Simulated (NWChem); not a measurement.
Species: C₃H₅B; SMILES C(#C)BC

Program: NWChem. Pople sets run with spherical d functions. Geometry: optimised at PBE0/def2-SVP. Level MN15/6-31G*: energy and gradient on several grids; changes count from the extra-fine grid, which is no exact limit either.

### Question
Which is the coarsest grid (xfine; coarse; fine; medium; xcoarse) from which on the energy stays within 50 μHa and each gradient component within 100 μHa/bohr of xfine?

### Answer
medium.
| grid | size of the energy change (μHa) | largest change of a gradient component (μHa/bohr) | time, medium = 1 (rough) |
|---|---|---|---|
| xcoarse | 40000 | 1000 | about 1 |
| coarse | 600 | 600 | about 1 |
| medium | < 10 | 50 | about 1 |
| fine | < 10 | < 30 | about 1 |
| xfine | < 10 | < 30 | 3 |
